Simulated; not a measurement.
Refining one setting for Sn (I4_1/amd, 2 atoms in the cell)

```yaml
crystal:
  lattice:
    - [-2.94014, 2.94014, 1.59930]
    - [2.94014, -2.94014, 1.59930]
    - [2.94014, 2.94014, -1.59930]
  atoms:
    - { symbol: Sn, position: [0.75000, 0.25000, 0.50000] }
    - { symbol: Sn, position: [0.00000, 0.00000, 0.00000] }
```

Computed with PBE (plane waves, PAW).

The starting cell comes from a database of computed structures (which also holds hypothetical and non-ambient phases and stackings), without a prior relaxation at this level. The program's pressure includes its estimate of the finite-basis (Pulay) stress.

Held fixed: basis.ecutwfc = 420 eV; hamiltonian.xc = pbe; hamiltonian.pseudopotentials = {kind: paw} (the program's default PAW files); scf.occupations.method = methfessel_paxton; scf.occupations.width = 0.05 eV.

ΔF is the free energy per atom less that of the last row (28 28 28).

```
kpoints.mp_grid.grid  ΔF (meV/atom)  pressure (GPa)  k-points  iterations  rough core time (s)
--------------------  -------------  --------------  --------  ----------  -------------------
1 1 1                        -589.2            4.94         1           6                    1
2 2 2                        -294.1            3.38         4           6                    1
3 3 3                         178.0            1.06         6           6                    1
4 4 4                          46.1            1.19        13           6                    1
5 5 5                          1.25            1.76        18           6                    2
7 7 7                         -12.9            1.26        40           5                    2
8 8 8                           8.6            1.36        59           6                    3
9 9 9                           4.0            1.43        75           6                    5
11 11 11                      -1.03            1.40       126           5                    5
12 12 12                      -0.42            1.33       163           6                   10
13 13 13                      -1.55            1.31       196           7                   10
15 15 15                       0.57            1.36       288           6                   20
18 18 18                       1.08            1.35       480           7                   30
23 23 23                      -0.29            1.35       936           6                   60
28 28 28                       0.00            1.36      1639           6                   80
```

Energy within 2 meV/atom of the last row: from kpoints.mp_grid.grid = 11 11 11 on; the one before it is off by 4.0 meV/atom.

Keys are those of the program.
